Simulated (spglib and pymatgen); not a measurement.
Simulated powder pattern, Co Kα, λ = 1.79026 Å (kinematic, ideal powder, no thermal factors, no anomalous dispersion; the 14 strongest lines at most, above 1 %, up to 2θ = 90°):

```tsv
2θ (°)	I/Imax (%)
30.44	6.3
43.59	100
54.09	2.2
63.34	17
71.89	3.2
80.04	36
```

Question: Which structure gives this pattern?
(A) PdCl2, P2/m (No. 10), a = 4.3703 Å, b = 3.4202 Å, c = 11.8752 Å, α = γ = 90.00°, β = 93.16°
(B) LuPd, Pm-3m (No. 221), a = b = c = 3.4096 Å, α = β = γ = 90.00°
(C) GePd, Pnma (No. 62), a = 5.7836 Å, b = 3.5493 Å, c = 6.2961 Å, α = β = γ = 90.00°
(D) PdF4, Fdd2 (No. 43), a = 9.1943 Å, b = 9.4158 Å, c = 5.7236 Å, α = β = γ = 90.00°

Answer: B, LuPd, Pm-3m (No. 221), a = b = c = 3.4096 Å, α = β = γ = 90.00°

Other candidates: GePd, DFT-relaxed, Materials Project mp-1424; PdCl2, DFT-relaxed, Materials Project mp-1018888; PdF4, DFT-relaxed, Materials Project mp-13868.

The structure is the DFT-relaxed one (GGA, GGA+U or r2SCAN) of Materials Project entry mp-2205. Worked out with spglib and pymatgen to 0.01 Å.
